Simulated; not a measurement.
Unnamed-code run on WS₂ (P1, 6 atoms in the cell): self-consistent single point.

Method: PBE (plane waves, PAW; the unnamed code).

The change in words: lattice scaled by 0.98. Reference geometry:
```
CELL_PARAMETERS angstrom
      3.18422     0.00000     0.00000
     -1.59211     2.75761     0.00000
      0.00000     0.00000    12.97828
ATOMIC_POSITIONS crystal
  W  0.33145 0.66297 0.24884
  W  0.66929 0.33883 0.75059
  S  0.33611 0.66783 0.63187
  S  0.67055 0.33755 0.36929
  S  0.66439 0.32919 0.12896
  S  0.32821 0.66362 0.87044
```

Reference input (self-consistent single point, DFT, PBE, plane waves, default PAW files): basis.ecutwfc = 420 eV; kpoints.mp_grid.grid = 6 6 2; hamiltonian.xc = pbe; hamiltonian.pseudopotentials = {kind: paw} (the program's default PAW files); scf.occupations.method = fixed. This run's input differs from it in these lines:

```diff
@@ -2,5 +2,5 @@
   lattice:
-    - [3.184220, 0.000000, 0.000000]
-    - [-1.592110, 2.757615, 0.000000]
-    - [0.000000, 0.000000, 12.978280]
+    - [3.120536, 0.000000, 0.000000]
+    - [-1.560268, 2.702463, 0.000000]
+    - [0.000000, 0.000000, 12.718714]
   atoms:
```

Output (repeated stretches shortened):

```
SCF iter   1: F=—  HF=-24382.500865 eV  |F-HF|=—  |Δ(HF+E_count)|=         —  Δρ=5.92e-3  dr2=3.44e-2  ethr=1.77e-3  ⟨swp⟩=5.0  Hψ=5210  notcnv=0  defer=124
all-band conjugate gradients solve this SCF's bands
preconditioner: auto → Resta (q_TF=auto, 2.418 Å⁻¹)
SCF iter   2: F=—  HF=-24382.501323 eV  |F-HF|=—  |Δ(HF+E_count)|=   4.58e-4  Δρ=2.95e-3  dr2=2.82e-3  ethr=6.62e-5  ⟨swp⟩=2.0  Hψ=2118  notcnv=0  defer=159
   [... lines left out ...]
SCF iter   4: F=—  HF=-24382.506261 eV  |F-HF|=—  |Δ(HF+E_count)|=   1.18e-3  Δρ=8.57e-5  dr2=5.94e-6  ethr=1.30e-6  ⟨swp⟩=2.1  Hψ=1995  notcnv=0  defer=160
SCF iter   5: F=—  HF=-24382.506261 eV  |F-HF|=—  |Δ(HF+E_count)|=   7.52e-8  Δρ=2.61e-5  dr2=1.43e-6  ethr=1.14e-8  ⟨swp⟩=2.0  Hψ=2131  notcnv=0  defer=78
SCF iter   6: F=—  HF=-24382.506262 eV  |F-HF|=—  |Δ(HF+E_count)|=   6.48e-7  Δρ=1.16e-5  dr2=3.16e-7  ethr=2.74e-9  ⟨swp⟩=2.0  Hψ=1780  notcnv=0  defer=79
SCF iter   7: F=-24382.506262 eV  HF=-24382.506262 eV  |F-HF|=4.72e-8  |Δ(HF+E_count)|=   1.49e-7  Δρ=4.24e-6  dr2=3.90e-8  ethr=1.92e-10  ⟨swp⟩=11.7  Hψ=6728  notcnv=0
SCF 1 converged in 7 iterations: F = -24382.506262 eV  dr2 = 3.90e-8
Free energy (F): -24382.506262 eV
Internal energy: -24382.506262 eV  (E = F + TS)
E sigma→0 (E₀):  -24382.506262 eV
Fermi energy:    11.543412 eV
--- Forces (eV/Å), atoms counted from 1 ---
  atom   1  W      0.06544119     0.25065985     0.13314773
  atom   2  W     -0.04547603    -0.44939613     0.27070341
  atom   3  S     -0.09078781     0.16018962    -1.81327597
  atom   4  S     -0.07030401    -0.25593247     1.34137648
  atom   5  S      0.00443774     0.00659756    -1.46265857
  atom   6  S      0.13668913     0.28788138     1.53069554
--- Stress (GPa, compression-positive) ---
       12.620011       0.062113       0.339073
        0.062113      11.745481      -0.300218
        0.339073      -0.300218      15.461194
  P = ⅓ Tr σ = 13.2756 GPa (132.756 kbar)
  The stress holds the Pulay correction. Without it, at fixed plane waves, as pw.x and ABINIT print it: P = 13.2450 GPa
```

The run converged in 7 iterations. Against the reference run the free energy rises by 52.7 meV/atom, the pressure goes from 2.42 to 13.28 GPa, the largest force goes from 0.600 to 1.823 eV/Å and the gap on the mesh hardly changes (1.191 to 1.186 eV).

The starting cell comes from a database of computed structures (which also holds hypothetical and non-ambient phases and stackings), without a prior relaxation at this level. Its atoms were displaced at random from the sites of space group no. 194. For this run, on top of that: lattice scaled by 0.98. Spin-orbit coupling is off. With a pressure of about 13 GPa the cell is away from its equilibrium volume at this level. Forces in this geometry exceed 1 eV/Å. The unnamed code's pressure includes its estimate of the finite-basis (Pulay) stress.

Keys are those of the unnamed code.
